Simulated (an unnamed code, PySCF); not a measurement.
Here is a job for PySCF.
```python
from pyscf import gto, scf, dft

mol = gto.M(
    atom='''
Na    0.43450000    0.13180000   -0.63540000
H    -0.43450000   -0.13180000    0.63540000
''',
    basis='sto-3g',
    spin=2,
    verbose=4,
)

mf = dft.UKS(mol)
mf.xc = 'wb97m_v'
mf.grids.atom_grid = (99, 590)
mf.grids.prune = None
mf.kernel()
```

Question: Convert this to an input for the unnamed code.

Answer: One answer among several that fit: 
Input for the unnamed code:
```yaml
crystal:
  periodic: [false, false, false]
  atoms:
    - {symbol: Na, position_ang: [0.43450000, 0.13180000, -0.63540000]}
    - {symbol: H, position_ang: [-0.43450000, -0.13180000, 0.63540000]}
basis:
  gaussian:
    orbitals: STO-3G
hamiltonian:
  xc: {name: wB97M-V}
magnetization: {spin_polarized: true, initial_magnetization: 2}
accuracy: high
```

Both were run: PySCF gave -160.470459 Eh and the unnamed code -160.470459 Eh, 0.000 mEh apart.
